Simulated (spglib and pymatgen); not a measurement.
AgP$_{2}$: monoclinic, a = 6.2107 Å, b = 5.0745 Å, c = 7.8319 Å, α = 90.00°, β = 113.47°, γ = 90.00°.

Problem. Compute d for (0 -1 1) and (-2 2 1) and their interplanar angle.

Solution. d(0 -1 1) = 4.145 Å, d(-2 2 1) = 1.965 Å, angle between normals 129.3°; both lie in the zone [-3 -2 -2].

Problem. Compute d for (0 3 -1) and (1 3 -2) and their interplanar angle.

Solution. d(0 3 -1) = 1.646 Å, d(1 3 -2) = 1.545 Å, angle between normals 15.6°; both lie in the zone [-3 -1 -3].

Problem. Compute d for (-1 3 1) and (1 2 -2) and their interplanar angle.

Solution. d(-1 3 1) = 1.622 Å, d(1 2 -2) = 2.109 Å, angle between normals 48.8°; both lie in the zone [-8 -1 -5].

Structure: Materials Project mp-8200, relaxed with DFT. Worked out with spglib and pymatgen to 0.01 Å.
